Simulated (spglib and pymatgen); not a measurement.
**KSrYWO6: one structure**

A powder of KSrYWO6 is cubic.

Simulated powder pattern, Cu Kα, λ = 1.54184 Å (kinematic, ideal powder, no thermal factors, no anomalous dispersion; the 18 strongest lines at most, above 1 %, up to 2θ = 90°):

```csv
2θ (°),I/Imax (%)
18.32,20
21.19,28
30.14,100
35.50,9.9
43.14,33
47.24,3.8
48.54,12
53.53,40
57.06,4.6
62.66,20
65.89,4.4
66.94,5.9
71.09,18
79.11,6.7
82.06,2.5
83.03,2.8
86.92,22
89.83,2.5
```

Q: What lattice and cell parameters give these lines?

A: With 1/d² = (h² + k² + l²)/a², the values of sin²θ stand in the ratios 3 : 4 : 8 : 11 : 16 : 19 : 20 : 24 : 27 : 32 : 35 : 36 : 40 : 48 : 51 : 52 : 56 : 59. Centring F, a = b = c = 8.387 Å, α = β = γ = 90.00°. Lines: 18.32° (111), 21.19° (200), 30.14° (220), 35.50° (311), 43.14° (400), 47.24° (331), 48.54° (420), 53.53° (422), 57.06° (511)+(333), 62.66° (440), 65.89° (531), 66.94° (442)+(600), 71.09° (620), 79.11° (444), 82.06° (551)+(711), 83.03° (640), 86.92° (642), 89.83° (731)+(553). The structure behind the pattern has space group F-43m (No. 216); the lines alone need not fix it.

Coordinates from mp-1516583 of the Materials Project (computed, not measured). Worked out with spglib and pymatgen to 0.01 Å.
